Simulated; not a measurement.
Breaking a bond: SeH, doublet.

Levels of theory: NEVPT4(SD) = FIC NEVPT4(SD) on CASSCF(7,5)/cc-pVDZ, cores with 3d frozen; FCI = unnamed code with full CI/cc-pVDZ, cores with 3d frozen.

Energies relative to the lowest point of each curve near equilibrium, in kcal/mol:

```csv
R / Å,NEVPT4(SD)
1.17,40.9
1.32,8.2
1.51,0.2
1.54,0.8
1.63,4.4
1.70,8.4
1.81,16.0
2.46,56.0
2.63,61.4
3.63,70.2
3.97,70.5
4.44,70.6
```

### Question
What does FCI give at the same points?

### Answer
1.17: 40.9; 1.32: 8.2; 1.51: 0.2; 1.54: 0.8; 1.63: 4.4; 1.70: 8.5; 1.81: 16.1; 2.46: 56.3; 2.63: 61.7; 3.63: 70.7; 3.97: 71.0; 4.44: 71.1 (kcal/mol).

The scan ran from 1.17 to 5.97 Å; beyond the distances shown full CI changes its symmetry label.
